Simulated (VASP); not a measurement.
# A VASP study of SiGeC2 (PW91): structure first, properties next, part 6 of 6

Aim: relax SiGeC2, then compute properties on the relaxed cell. The cell is invented: it takes the structure of COD entry 1011031, SiC (space group 216 there), with some of its atoms replaced by other elements, volume scaled by an estimate. It may not be a known or stable phase.

VASP 6.6.1; PW91; plane waves and PAW (Ge_d, Si, C); invented cell.

So far. Step 13 (Volume scan with PW91 (run 7)): The pressure falls from -6.91 to -9.87 GPa. The parabola predicted -9.80 GPa, +0.07 GPa off. Step 15 (Fit for PW91): The fitted volume lies +0.02 % from the relaxed one. The atoms bear forces along the scan, since they were held; freeing them would lower the modulus. The relaxed cell has a = 3.177, c = 15.577 Å (conventional setting).

### Step 16. Field gradients at the nuclei (PW91)

This step: PW91; plane waves and PAW (Ge_d, Si, C); invented cell (VASP 6.6.1).

Field gradients probe how far the charge around each nucleus departs from cubic symmetry; LASPH keeps the non-spherical terms inside the spheres.

Contents of INCAR:

```
SYSTEM = SiGeC2
PREC = Accurate
ENCUT = 520
EDIFF = 1E-07
NELM = 100
ISMEAR = -1
SIGMA = 0.05
LREAL = .FALSE.
ALGO = Normal
GGA = 91
NBANDS = 19
LORBIT = 11
LWAVE = .FALSE.
LCHARG = .FALSE.
KPAR = 2
LEFG = .TRUE.
LASPH = .TRUE.
```

Contents of POSCAR:

```
SiGeC2
1.0
    1.5887017391      0.9172375434      5.1921673752
   -1.5887017391      0.9172375434      5.1921673752
    0.0000000000     -1.8344740522      5.1921673721
Ge Si C
1 1 2
Direct
    0.4996131483      0.4996131483      0.4996131484
    0.0004234910      0.0004234910      0.0004234910
    0.1214411159      0.1214411159      0.1214411160
    0.6285222446      0.6285222446      0.6285222446
```

Contents of KPOINTS:

```
Automatic mesh
0
Gamma
8 8 8
0 0 0
```

PAW data sets: Ge_d, Si and C (PBE family, release 64).

Run with:

```console
$ mpirun -np 2 vasp_std
```

The log of the run:

```text
[... set-up lines as in an earlier step ...]
 entering main loop
       N       E                     dE             d eps       ncg     rms          rms(c)
DAV:   1     0.179886845050E+03    0.17989E+03   -0.12995E+04  2872   0.287E+03
DAV:   2    -0.646157586377E+01   -0.18635E+03   -0.17661E+03  2678   0.610E+02
DAV:   3    -0.305061062690E+02   -0.24045E+02   -0.23777E+02  2914   0.127E+02
DAV:   4    -0.313915639364E+02   -0.88546E+00   -0.88396E+00  3480   0.245E+01
DAV:   5    -0.314020542276E+02   -0.10490E-01   -0.10488E-01  3074   0.303E+00    0.109E+01
DAV:   6    -0.279574703247E+02    0.34446E+01   -0.11063E+01  3452   0.261E+01    0.432E+00
DAV:   7    -0.279257944933E+02    0.31676E-01   -0.99993E-01  3045   0.561E+00    0.228E+00
DAV:   8    -0.279085602809E+02    0.17234E-01   -0.67464E-02  3315   0.358E+00    0.407E-01
DAV:   9    -0.279067671574E+02    0.17931E-02   -0.11488E-02  3804   0.121E+00    0.128E-01
DAV:  10    -0.279069408679E+02   -0.17371E-03   -0.11504E-03  3343   0.464E-01    0.604E-02
DAV:  11    -0.279069812868E+02   -0.40419E-04   -0.11433E-04  3085   0.903E-02    0.158E-02
DAV:  12    -0.279069801575E+02    0.11294E-05   -0.12553E-05  3423   0.606E-02    0.764E-03
DAV:  13    -0.279069804201E+02   -0.26259E-06   -0.18671E-06  3376   0.147E-02    0.197E-03
DAV:  14    -0.279069804837E+02   -0.63663E-07   -0.20235E-07  2305   0.453E-03
ion   1
     0.0000000    -0.0000000     0.0000210    -0.1463588    -0.0000000     0.0000605
     0.0000487    -0.0000000     0.0000210    -0.1463588    -0.0000000     0.0000605
     0.0000636    -0.0000000     0.0000210    -0.1463588    -0.0000000     0.0000605
     0.0000831    -0.0000000     0.0000210    -0.1463588    -0.0000000     0.0000605
     0.0001085    -0.0000000     0.0000210    -0.1463588    -0.0000000     0.0000605

     0.0000000    -0.0000000     0.0003846   -15.4599983     0.0000000     0.0011126
     0.0000487    -0.0000000     0.0003846   -15.4594796     0.0000000     0.0011126
     0.0000636    -0.0000000     0.0003846   -15.4592392     0.0000000     0.0011126
     0.0000831    -0.0000000     0.0003846   -15.4588779     0.0000000     0.0011126
     0.0001085    -0.0000000     0.0003846   -15.4583378     0.0000000     0.0011126

ion   2
     0.0000000    -0.0000000     0.0000015     0.4702168     0.0000000     0.0000040
     0.0000353    -0.0000000     0.0000015     0.4702168     0.0000000     0.0000040
     0.0000487    -0.0000000     0.0000015     0.4702168     0.0000000     0.0000040
     0.0000670    -0.0000000     0.0000015     0.4702168     0.0000000     0.0000040
     0.0000923    -0.0000000     0.0000015     0.4702168     0.0000000     0.0000040

     0.0000000    -0.0000000     0.0000185     5.6834772     0.0000000     0.0000513
     0.0000353    -0.0000000     0.0000185     5.6834676     0.0000000     0.0000513
     0.0000487    -0.0000000     0.0000185     5.6834616     0.0000000     0.0000513
     0.0000670    -0.0000000     0.0000185     5.6834517     0.0000000     0.0000513
     0.0000923    -0.0000000     0.0000185     5.6834352     0.0000000     0.0000513

ion   3
     0.0000000    -0.0000000     0.0000081     3.4959775     0.0000000     0.0000223
     0.0000266    -0.0000000     0.0000081     3.4959775     0.0000000     0.0000223
     0.0000367    -0.0000000     0.0000081     3.4959775     0.0000000     0.0000223
     0.0000505    -0.0000000     0.0000081     3.4959774     0.0000000     0.0000223
     0.0000695    -0.0000000     0.0000081     3.4959774     0.0000000     0.0000223

     0.0000000    -0.0000000     0.0000133     5.6134167     0.0000000     0.0000365
     0.0000266    -0.0000000     0.0000133     5.6134162     0.0000000     0.0000365
     0.0000367    -0.0000000     0.0000133     5.6134159     0.0000000     0.0000365
     0.0000505    -0.0000000     0.0000133     5.6134153     0.0000000     0.0000365
     0.0000695    -0.0000000     0.0000133     5.6134144     0.0000000     0.0000365

ion   4
     0.0000000    -0.0000000     0.0000075    -4.0763444     0.0000000     0.0000229
     0.0000266    -0.0000000     0.0000075    -4.0763444     0.0000000     0.0000229
     0.0000367    -0.0000000     0.0000075    -4.0763444     0.0000000     0.0000229
     0.0000505    -0.0000000     0.0000075    -4.0763443     0.0000000     0.0000229
     0.0000695    -0.0000000     0.0000075    -4.0763443     0.0000000     0.0000229

     0.0000000    -0.0000000     0.0000123    -6.5861607     0.0000000     0.0000375
     0.0000266    -0.0000000     0.0000123    -6.5861602     0.0000000     0.0000375
     0.0000367    -0.0000000     0.0000123    -6.5861598     0.0000000     0.0000375
     0.0000505    -0.0000000     0.0000123    -6.5861592     0.0000000     0.0000375
     0.0000695    -0.0000000     0.0000123    -6.5861580     0.0000000     0.0000375

   1 F= -.27906980E+02 E0= -.27906980E+02  d E =-.841665E-08
```

Wall time 2 min (2 MPI ranks of AMD EPYC 7R43, shared host); peak memory 0.48 GiB.

From OUTCAR (step 16):

```text
   k-points           NKPTS =     65   k-points in BZ     NKDIM =     65   number of bands    NBANDS=     19

   NELECT =      26.0000    total number of electrons

 E-fermi :   8.0936

 k-point     1 :       0.0000    0.0000    0.0000
  band No.  band energies     occupation
    ...
      9       5.9924      2.00000
     10       5.9924      2.00000
     11       7.2230      2.00000
     12       7.3525      2.00000
     13       7.3525      2.00000
     14      11.3893      0.00000
     15      11.9671      0.00000
     16      13.8346      0.00000
     17      13.8347      0.00000
     18      13.8510      0.00000
    ...

  Total        0.0073877      0.0073877      0.0053331      0.0000000      0.0000000      0.0000000
  in kB        0.2607346      0.2607345      0.1882218      0.0000000      0.0000000      0.0000000
  external PRESSURE =       0.2365636 kB  Pullay stress =       0.0000000 kB

 POSITION                                       TOTAL-FORCE (eV/Angst)
 -----------------------------------------------------------------------------------
      0.00000      0.00000      7.78223         0.000000     -0.000000     -0.002400
      0.00000      0.00000      0.00660         0.000000      0.000000      0.002136
      0.00000      0.00000      1.89163         0.000000     -0.000000     -0.004084
      0.00000      0.00000      9.79018         0.000000      0.000000      0.004349
 -----------------------------------------------------------------------------------
    total drift:                                0.000000     -0.000007      0.000552

  FREE ENERGIE OF THE ION-ELECTRON SYSTEM (eV)
  ---------------------------------------------------
  free  energy   TOTEN  =       -27.9069804837 eV

  energy  without entropy=      -27.9069804753  energy(sigma->0) =      -27.90698048

 Electric field gradients after diagonalization (V/A^2)
 (convention: |V_zz| > |V_xx| > |V_yy|)
----------------------------------------------------------------------
 ion       V_xx      V_yy      V_zz     asymmetry (V_yy - V_xx)/ V_zz
----------------------------------------------------------------------
   1      -9.524    -9.521    19.045       0.000
   2       3.427     3.427    -6.853       0.000
   3       3.452     3.452    -6.904       0.000
   4      -4.089    -4.089     8.179       0.000
----------------------------------------------------------------------

[... 6 parts as in an earlier step ...]

[... 10 further parts left out ...]
```

Numbers from this step:

- SCF cycles: 14
- irreducible k-points: 65
- free energy (TOTEN): -27.91 eV
- Fermi energy: 8.094 eV
- pressure: 0.02366 GPa
- gap on the k-mesh: 1.473 eV
- least direct gap on the k-mesh: 2.742 eV

Electric field gradients, by row:

```csv
atom,Vxx (V/Å²),Vyy (V/Å²),Vzz (V/Å²),asymmetry
Ge1,-9.524,-9.521,19.05,0
Si2,3.427,3.427,-6.853,0
C3,3.452,3.452,-6.904,0
C4,-4.089,-4.089,8.179,0
```

The largest gradient, 19.05 V/Å², sits on Ge1; times the quadrupole moment of a nucleus that has one, it gives the coupling that NMR and NQR see.

### Step 17. Response to an electric field (PW91)

The response to a static field gives the electronic dielectric tensor and the Born charges. It needs tightly converged orbitals, hence the small EDIFF.

Contents of INCAR:

```
SYSTEM = SiGeC2
PREC = Accurate
ENCUT = 520
EDIFF = 1E-08
NELM = 100
ISMEAR = 0
SIGMA = 0.01
LREAL = .FALSE.
ALGO = Normal
GGA = 91
NBANDS = 19
LORBIT = 11
LWAVE = .FALSE.
LCHARG = .FALSE.
KPAR = 2
LEPSILON = .TRUE.
```

POSCAR is that of step 16.

Contents of KPOINTS:

```
Automatic mesh
0
Gamma
11 11 11
0 0 0
```

Run with:

```console
$ mpirun -np 2 vasp_std
```

The log of the run:

```text
[... set-up lines as in an earlier step ...]
 entering main loop
       N       E                     dE             d eps       ncg     rms          rms(c)
DAV:   1     0.175453124081E+03    0.17545E+03   -0.13037E+04  6506   0.285E+03
DAV:   2    -0.751948871380E+01   -0.18297E+03   -0.17360E+03  6066   0.604E+02
DAV:   3    -0.305725104313E+02   -0.23053E+02   -0.22759E+02  6540   0.125E+02
DAV:   4    -0.313916070706E+02   -0.81910E+00   -0.81763E+00  7613   0.238E+01
[...]
DAV:  13    -0.279095116412E+02   -0.29152E-06   -0.18941E-06  7481   0.147E-02    0.194E-03
DAV:  14    -0.279095117101E+02   -0.68844E-07   -0.22522E-07  7211   0.462E-03    0.572E-04
DAV:  15    -0.279095117123E+02   -0.22565E-08   -0.20737E-08  5607   0.115E-03
   1 F= -.27909512E+02 E0= -.27909512E+02  d E =-.164240E-26
 Linear response reoptimize wavefunctions to high precision
DAV:   1    -0.279095117132E+02   -0.85811E-09   -0.22839E-09  4490   0.520E-04
DAV:   2    -0.279095117132E+02   -0.42746E-10   -0.40506E-10  3884   0.189E-04
 Linear response G [H, r] |phi>, progress :
  Direction:   1
       N       E                     dE             d eps       ncg     rms
RMM:   1    -0.294672374482E+02   -0.29467E+02    0.26326E+03  5707   0.104E+03
RMM:   2    -0.732080351318E+02   -0.43741E+02   -0.37066E+01 11729   0.400E+01
RMM:   3    -0.734154403101E+02   -0.20741E+00   -0.19772E+00 12795   0.989E+00
RMM:   4    -0.734113888569E+02    0.40515E-02    0.28778E-01 13566   0.216E+00
[...]
RMM:  13    -0.734533779399E+02   -0.26847E-05    0.46469E-06 10414   0.185E-03
RMM:  14    -0.734533759069E+02    0.20331E-05    0.29324E-05 10020   0.184E-03
RMM:  15    -0.734533774842E+02   -0.15773E-05    0.33554E-06  9830   0.183E-03
 Linear response G [H, r] |phi>, progress :
  Direction:   2
       N       E                     dE             d eps       ncg     rms
RMM:   1    -0.293548399760E+02   -0.29355E+02    0.26015E+03  5643   0.103E+03
RMM:   2    -0.684345902382E+02   -0.39080E+02   -0.36247E+01 11695   0.406E+01
RMM:   3    -0.687534268485E+02   -0.31884E+00   -0.19486E+00 12804   0.100E+01
RMM:   4    -0.688000501180E+02   -0.46623E-01   -0.14388E-01 13584   0.223E+00
[...]
RMM:  13    -0.687989899072E+02    0.24487E-05    0.54204E-04 10757   0.173E-03
RMM:  14    -0.687989917971E+02   -0.18899E-05    0.50520E-04 10347   0.171E-03
RMM:  15    -0.687989911792E+02    0.61793E-06    0.52372E-04 10093   0.171E-03
 Linear response G [H, r] |phi>, progress :
  Direction:   3
       N       E                     dE             d eps       ncg     rms
 LRF_COMMUTATOR internal error: the vector H(1)-e(1) S(1) |phi(0)> is not orthog
 onal to |phi(0)> (1.005754851236447E-004,1.466832297986054E-013)
RMM:   1    -0.298535801127E+02   -0.29854E+02    0.26384E+03  5586   0.103E+03
[...]
RMM:   1    -0.135014769513E+00   -0.13501E+00    0.63145E+00  5735   0.310E+01
RMM:   2    -0.889781238873E+00   -0.75477E+00   -0.30595E-01 12239   0.233E+00
RMM:   3    -0.892995262626E+00   -0.32140E-02   -0.19515E-02 12446   0.554E-01
RMM:   4    -0.893340066451E+00   -0.34480E-03   -0.10997E-03 12575   0.107E-01
RMM:   5    -0.893356328481E+00   -0.16262E-04   -0.11171E-04 12741   0.261E-02
RMM:   6    -0.893357549043E+00   -0.12206E-05   -0.23486E-06 12789   0.508E-03
RMM:   7    -0.893357565183E+00   -0.16139E-07   -0.15658E-07 12608   0.129E-03
RMM:   8    -0.893357567679E+00   -0.24967E-08   -0.90627E-08 11504   0.382E-04
 change of polarisation eV/A/(eV/A) component  1 :     1.787    -0.283    -0.197
 dielectric tensor                  component  1 :     8.122    -1.127    -0.786
 Linear response to external field (no local field effect), progress :
  Direction:   2
       N       E                     dE             d eps       ncg     rms          rms(c)
RMM:   1    -0.124814366692E+00   -0.12481E+00    0.55749E+00  5708   0.294E+01
RMM:   2    -0.774591571322E+00   -0.64978E+00   -0.27498E-01 12275   0.227E+00
RMM:   3    -0.777587904363E+00   -0.29963E-02   -0.15200E-02 12444   0.537E-01
RMM:   4    -0.777855252764E+00   -0.26735E-03   -0.94473E-04 12615   0.109E-01
RMM:   5    -0.777868840358E+00   -0.13588E-04   -0.51263E-05 12756   0.234E-02
RMM:   6    -0.777869718432E+00   -0.87807E-06   -0.27312E-06 12800   0.531E-03
RMM:   7    -0.777869743001E+00   -0.24569E-07   -0.18227E-07 12647   0.135E-03
RMM:   8    -0.777869747378E+00   -0.43761E-08    0.16813E-07 11610   0.399E-04
RMM:   9    -0.777869746701E+00    0.67694E-09    0.52925E-08  8850   0.187E-04
 change of polarisation eV/A/(eV/A) component  2 :    -0.283     1.556     0.075
 dielectric tensor                  component  2 :    -1.129     7.201     0.298
 Linear response to external field (no local field effect), progress :
  Direction:   3
       N       E                     dE             d eps       ncg     rms          rms(c)
RMM:   1    -0.130922712642E+00   -0.13092E+00    0.57255E+00  5720   0.290E+01
RMM:   2    -0.853374606447E+00   -0.72245E+00   -0.27912E-01 12180   0.228E+00
RMM:   3    -0.856082101658E+00   -0.27075E-02   -0.19378E-02 12510   0.610E-01
RMM:   4    -0.856430116507E+00   -0.34801E-03   -0.84555E-04 12568   0.107E-01
RMM:   5    -0.856443056322E+00   -0.12940E-04   -0.51583E-05 12670   0.244E-02
RMM:   6    -0.856443997761E+00   -0.94144E-06   -0.28169E-06 12797   0.551E-03
RMM:   7    -0.856444032517E+00   -0.34756E-07   -0.21693E-07 12633   0.130E-03
RMM:   8    -0.856444034846E+00   -0.23296E-08    0.13533E-08 11239   0.396E-04
 change of polarisation eV/A/(eV/A) component  3 :    -0.197     0.075     1.713
 dielectric tensor                  component  3 :    -0.786     0.299     7.828
 Linear response to external field, progress :
  Direction:   1
       N       E                     dE             d eps       ncg     rms          rms(c)
RMM:   1    -0.129746467785E+00   -0.12975E+00    0.59463E+00 26049   0.307E+01
RMM:   2    -0.832234832487E+00   -0.70249E+00   -0.28793E-01 55861   0.232E+00    0.132E+00
RMM:   3    -0.824595476061E+00    0.76394E-02   -0.27345E-02 55886   0.892E-01    0.805E-01
RMM:   4    -0.864653640748E+00   -0.40058E-01   -0.15035E-02 55175   0.773E-01    0.984E-02
RMM:   5    -0.870047901613E+00   -0.53943E-02   -0.94574E-04 56716   0.190E-01    0.327E-02
RMM:   6    -0.871690622996E+00   -0.16427E-02   -0.16435E-04 57726   0.617E-02    0.855E-03
```

The job ended after 35 min (2 MPI ranks).

The run was cut off at its time limit.

More ranks or a longer limit would be the way on.

### Step 18. What came out

```json
{"relaxed volume": "11.35 Å³/atom", "relaxed conventional cell a, b, c": "3.177, 3.177, 15.577 Å; angles 90.0, 90.0, 120.0°", "space group after relaxing, within 0.02 Å": "R3m (No. 160)", "band gap": "1.47 eV, indirect (least direct gap of that run 2.74 eV)", "gap among the points of the DOS mesh alone, an upper bound": "1.47 eV", "bulk modulus from the fit": "192 GPa", "volume from the fit": "11.4 Å³/atom", "largest field gradient Vzz": "19.05 V/Å² on Ge1"}
```

In words: With PW91, SiGeC2 relaxes to 11.35 Å³/atom in space group R3m (held by the symmetry of the run), has an indirect gap of 1.47 eV and has a bulk modulus of 192 GPa at fixed shape and positions, an upper bound. Not obtained: response to an electric field (PW91), because the run hit its time limit. Bands along the symmetry lines (PW91): The path shows an indirect gap of 1.47 eV (valence top at Γ, conduction bottom at F). The least direct gap is 2.74 eV. Semilocal functionals usually underestimate gaps. Spin-orbit coupling is left out; it would split some degenerate bands. No search among competing phases was made. All values are for a static lattice at zero temperature.

[Lines on the potential files, build, host, timing and source positions are cut from VASP's logs without a mark.]

[Logs are printed without paths, hosts, clocks, repeated set-up lines and the standing remarks that a program may print on its own settings, such as how far it seeks lower states.]

[Hosts, paths, dates, database ids (printed as entryN), source tags and the programs' standing remarks are cut or masked in the printed files.]

[A measured line is paired with the nearest computed mode of its activity, which favours agreement.]

[In band tables of VASP the shares of atoms and orbitals are scaled to a sum of 1 inside the atoms' spheres.]
